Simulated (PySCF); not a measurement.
Gas-phase reaction: 2 SiH2(NH2)2 ⇌ SiN + SiH3 + 3 NH3

Energies from PySCF (xtb for GFN2), thermal terms from the rigid-rotor harmonic-oscillator model, ideal gas at 1 bar. † marks an energy on the PBE0/def2-TZVP geometry and frequencies; other levels use their own. 6-31G* has spherical d functions here. Open shells (unrestricted): SiN (multiplicity 2), SiH3 (multiplicity 2); the rest are closed-shell singlets. GFN2 has no spin-polarisation term. B3LYP is the form with VWN-RPA correlation. SiH2(NH2)2: computed as isolated molecules; such fragments, hydroxides, amides, oligomers or adducts are transient or little studied in the gas.

```csv
level,"ΔH°(298 K), kJ"
B3LYP/6-31G*,?
B3LYP/def2-TZVP†,804
BLYP/def2-TZVP†,739
GFN2-xTB,822
M06-2X/def2-TZVP†,?
PBE/def2-TZVP†,793
PBE0/def2-SVP†,847
PBE0/def2-TZVP,?
LDA/def2-TZVP†,?
ωB97M-V/def2-TZVP†,871
ωB97X-V/def2-TZVP†,889
```

**Question.** What belongs in the gaps?

**Answer.** 
- B3LYP/6-31G*, ΔH°(298 K), kJ: 784
- M06-2X/def2-TZVP†, ΔH°(298 K), kJ: 878
- PBE0/def2-TZVP, ΔH°(298 K), kJ: 846
- LDA/def2-TZVP†, ΔH°(298 K), kJ: 934
